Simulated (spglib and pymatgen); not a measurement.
# Zn$_{3}$Ir in I4/mmm

```cif
data_Ir2Zn6
_chemical_formula_sum 'Zn6 Ir2'
_space_group_name_H-M_alt 'I4/mmm'
_space_group_IT_number 139
_space_group_name_Hall '-I 4 2'
_cell_length_a 3.68745
_cell_length_b 3.68745
_cell_length_c 8.02408
_cell_angle_alpha 90.000
_cell_angle_beta 90.000
_cell_angle_gamma 90.000
loop_
_atom_site_label
_atom_site_type_symbol
_atom_site_symmetry_multiplicity
_atom_site_Wyckoff_symbol
_atom_site_fract_x
_atom_site_fract_y
_atom_site_fract_z
_atom_site_occupancy
Zn1 Zn 4 d 0.00000 0.50000 0.25000 1
Zn2 Zn 2 b 0.00000 0.00000 0.50000 1
Ir1 Ir 2 a 0.00000 0.00000 0.00000 1
```

Task: How many optical modes are there at Γ, of which symmetry, and which show in IR and Raman spectra?

Result: Point group 4/mmm, 4 atoms in the primitive cell, 12 modes. Γ = B1g + Eg + 3A2u + 3Eu. Acoustic: A2u + Eu. IR active: 2A2u + 2Eu. Raman active: B1g + Eg. Silent: none. (Labels as in phonopy's character tables, standard setting.)

Structure: Materials Project mp-865362, relaxed with DFT. Analysis: spglib and pymatgen, 0.01 Å.
